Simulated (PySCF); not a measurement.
PySCF job for Al(F)2(NMe2) (C₂H₆AlF₂N), SMILES C[N](C)[Al]([F])[F], IEF-PCM-B3LYP/def2-SVP. Coordinates come from a B3LYP-D3(BJ)/def2-SVP optimisation. The structure was generated by enumeration; whether it is a known compound was not checked. The values are those of a single conformer.

```python
import numpy as np
from pyscf import gto, scf, dft
from pyscf.solvent import pcm

mol = gto.M(
    atom='''
    Al   -0.00000000   -0.00000000   -0.79438334
    F     0.00000000    1.42994411   -1.63259644
    F    -0.00000000   -1.42994412   -1.63259642
    N     0.00000000    0.00000000    0.96596371
    C     0.00000000    1.21697526    1.75727346
    C    -0.00000000   -1.21697525    1.75727348
    H    -0.89121190    1.27923528    2.41294914
    H     0.89121190    1.27923527    2.41294914
    H     0.00000000    2.10482934    1.10644746
    H     0.89121190   -1.27923527    2.41294916
    H    -0.89121190   -1.27923526    2.41294916
    H    -0.00000000   -2.10482932    1.10644747
    ''',
    basis='def2-SVP',
    charge=0,
    spin=0,
    max_memory=1600,
    verbose=3,
)
mf = dft.RKS(mol, xc='b3lyp').density_fit(auxbasis='def2-universal-jkfit')
mf.grids.level = 3
mf.conv_tol = 1e-9
mf.max_cycle = 100
mf.kernel()
res = {}
for name, eps in {'water': 78.355, 'acetone': 20.493, 'benzene': 2.2706}.items():
    s = mf.PCM()
    s.with_solvent.method, s.with_solvent.eps, s.with_solvent.lebedev_order = 'IEF-PCM', eps, 29
    s.kernel(mf.make_rdm1())
    res[name] = (s.e_tot, eps, s.dip_moment(), s.mo_energy, s.converged)
    print(f'{name}: electrostatic solvation free energy {(s.e_tot - mf.e_tot) * 627.509474:.3f} kcal/mol')
```

Output:

```
converged SCF energy = -576.551283104889

WARN: PCM is an experimental feature. It is still in testing.
Features and APIs may be changed in the future.

converged SCF energy = -576.560943402468
Dipole moment(X, Y, Z, Debye):  0.00000,  0.00000,  2.50134
water: electrostatic solvation free energy -6.062 kcal/mol

WARN: PCM is an experimental feature. It is still in testing.
Features and APIs may be changed in the future.

converged SCF energy = -576.560407537364
Dipole moment(X, Y, Z, Debye): -0.00000,  0.00000,  2.49533
acetone: electrostatic solvation free energy -5.726 kcal/mol

WARN: PCM is an experimental feature. It is still in testing.
Features and APIs may be changed in the future.

converged SCF energy = -576.555725927248
Dipole moment(X, Y, Z, Debye):  0.00000,  0.00000,  2.41812
benzene: electrostatic solvation free energy -2.788 kcal/mol
```

Self-consistency was reached.

Cost: roughly 70 core-seconds.
